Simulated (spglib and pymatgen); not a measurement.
## Sr$_{2}$CrSbO$_{6}$: one structure

```
Sr2CrSbO6
1.0
    4.89095    -2.82077     0.00000
    4.89095     2.82077     0.00000
   -3.31256     0.00000     4.63122
Sr Cr Sb O
2 1 1 6
Direct
  0.25037   0.25037   0.24631
  0.74963   0.74963   0.75369
  0.00000   0.00000   0.50000
  0.50000   0.50000   0.00000
  0.74819   0.74819   0.30691
  0.25181   0.25181   0.69309
  0.28317   0.78015   0.78386
  0.71683   0.21985   0.21614
  0.21985   0.71683   0.21614
  0.78015   0.28317   0.78386
```

Problem. Give the reciprocal lattice vectors (with 2π) and the volume of the Brillouin zone.

Solution. rows in 1/Å:
```
 0.6423  -1.1137   0.4594
 0.6423   1.1137   0.4594
 0.0000   0.0000   1.3567
```

Zone volume 1.941 Å⁻³.

Problem. Reduce the Γ-centred 5×5×5 Monkhorst–Pack mesh by symmetry and time reversal: how many points are left?

Solution. 39 of 125.

Structure: Materials Project mp-1084823, relaxed with DFT. Worked out with spglib and pymatgen to 0.01 Å.
